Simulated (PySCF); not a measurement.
Gas-phase reaction: 2 SnH2 + 2 H + F2 = 2 SnH3F

Energies from PySCF, thermal terms from the rigid-rotor harmonic-oscillator model, ideal gas at 1 bar. † marks an energy on the PBE0/def2-TZVP geometry and frequencies; other levels use their own. MP2 freezes the core. Open shells (unrestricted): H (multiplicity 2); the rest are closed-shell singlets. Sn: scalar-relativistic def2 core potential, no spin-orbit coupling. SnH2, SnH3F: computed as isolated molecules; such fragments, hydroxides, amides, oligomers or adducts are transient or little studied in the gas. MP2 isn't extrapolated to the basis-set limit; its ΔH°(298 K) is -1208.7 kJ in def2-SVP and -1235.6 kJ in def2-TZVPP. The harmonic model lacks anharmonicity and excited electronic states, which grow with temperature; levels with a mode under 35 cm⁻¹ are left out.

```csv
level,"ΔE electronic, kJ","ΔH°(298 K), kJ","ΔS°(298 K), J/K","ΔG°(1000 K), kJ"
BLYP/def2-TZVP†,-1182,-1141,-361,-773
M06-2X/def2-TZVP†,-1300,-1259,-361,-891
MP2/def2-SVP†,-1250,-1209,-361,-841
PBE/def2-SVP,-1165,-1125,-361,-758
PBE0/def2-TZVP,-1244,-1203,-361,-835
```
ΔH° is lowest at M06-2X/def2-TZVP† and highest at PBE/def2-SVP. No reference value is set beside these.
